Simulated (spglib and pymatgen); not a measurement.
# VPt2: one structure

```yaml
crystal:
  lattice:
    - [-1.36111, 1.90240, 4.18454]
    - [1.36111, -1.90240, 4.18454]
    - [1.36111, 1.90240, -4.18454]
  atoms:
    - { symbol: V, position: [0.00000, 0.00000, 0.00000] }
    - { symbol: Pt, position: [0.66067, 0.66067, 0.00000] }
    - { symbol: Pt, position: [0.33933, 0.33933, 0.00000] }
```

Q: Compute the reciprocal basis b1, b2, b3 (a_i·b_j = 2π δ_ij).

A: rows in 1/Å:
```
0.0000  1.6514  0.7508
2.3081  0.0000  0.7508
2.3081  1.6514  0.0000
```

Zone volume 5.723 Å⁻³.

Q: Reduce the Γ-centred 20×20×20 Monkhorst–Pack mesh by symmetry and time reversal: how many points are left?

A: 1166 of 8000.

Q: Give a standard band path and its points in this reciprocal basis.

A: Several could match; the one computed here: the path of Hinuma et al. (seekpath, lattice type oI1): Γ–X, X–F_2, Σ_0–Γ, Γ–Y_0, U_0–X, Γ–R, R–W, W–S, S–Γ, Γ–T, T–W.

```json
[
 {"point": "Γ", "k1": "0.0000", "k2": "0.0000", "k3": "0.0000"},
 {"point": "X", "k1": "0.5000", "k2": "0.5000", "k3": "-0.5000"},
 {"point": "F_2", "k1": "0.2765", "k2": "0.7235", "k3": "-0.2765"},
 {"point": "Σ_0", "k1": "-0.2765", "k2": "0.2765", "k3": "0.2765"},
 {"point": "Y_0", "k1": "0.3017", "k2": "-0.3017", "k3": "0.3017"},
 {"point": "U_0", "k1": "0.6983", "k2": "0.3017", "k3": "-0.3017"},
 {"point": "R", "k1": "0.0000", "k2": "0.5000", "k3": "0.0000"},
 {"point": "W", "k1": "0.2500", "k2": "0.2500", "k3": "0.2500"},
 {"point": "S", "k1": "0.5000", "k2": "0.0000", "k3": "0.0000"},
 {"point": "T", "k1": "0.0000", "k2": "0.0000", "k3": "0.5000"}
]
```

The structure is the DFT-relaxed one (GGA, GGA+U or r2SCAN) of Materials Project entry mp-12108. Worked out with spglib and pymatgen to 0.01 Å.
